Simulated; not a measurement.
This singlet lies 0.63 eV below the relaxed triplet at the level frozen-core CCSD(T)/cc-pVTZ // B3LYP-D3(BJ)/def2-TZVP.

Species: CH6Si2, SMILES `C[Si][SiH3]` (lower singlet) (charge 0, multiplicity 1).

Task: Give a relaxed geometry from B3LYP-D3(BJ)/def2-TZVP.

Result: the end point of this relaxation (outside a Z-matrix the atoms follow the SMILES, hydrogens last).
Bonded distances (Å): C1–Si2 1.907, C1–H4 1.090, C1–H5 1.097, C1–H6 1.096, Si2–Si3 2.411, Si3–H7 1.490, Si3–H8 1.490, Si3–H9 1.490. Bond angles (°): Si2–C1–H4 113.0, Si2–C1–H5 110.2, Si2–C1–H6 110.3, H4–C1–H5 108.8, H4–C1–H6 108.8, H5–C1–H6 105.4, C1–Si2–Si3 97.0, Si2–Si3–H7 116.5, Si2–Si3–H8 109.0, Si2–Si3–H9 108.9, H7–Si3–H8 107.7, H7–Si3–H9 107.7, H8–Si3–H9 106.6.
